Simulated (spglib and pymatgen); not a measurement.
```
CELL_PARAMETERS angstrom
      7.67195    -2.13593     0.00000
      7.67195     2.13593     0.00000
     -6.55491     0.00000     7.60601
ATOMIC_POSITIONS crystal
  Pr 0.13241 0.13241 0.95294
  Pr 0.86759 0.86759 0.04706
  Pr 0.17209 0.17209 0.61413
  Pr 0.82791 0.82791 0.38587
  P  0.54844 0.54844 0.64343
  P  0.45156 0.45156 0.35657
  P  0.14764 0.14764 0.26741
  P  0.85236 0.85236 0.73259
  Au 0.41161 0.41161 0.69782
  Au 0.58839 0.58839 0.30218
  O  0.27834 0.27834 0.92660
  O  0.72166 0.72166 0.07340
```

Problem. Compute the reciprocal basis b1, b2, b3 (a_i·b_j = 2π δ_ij).

Solution. rows in 1/Å:
```
 0.4095  -1.4708   0.3529
 0.4095   1.4708   0.3529
 0.0000   0.0000   0.8261
```

Zone volume 0.9951 Å⁻³.

Problem. How many irreducible k-points remain of a Γ-centred 12×12×6 mesh, with time reversal?

Solution. 242 of 864.

The structure is the DFT-relaxed one (GGA, GGA+U or r2SCAN) of Materials Project entry mp-1101993. (spglib and pymatgen; tolerance 0.01 Å.)
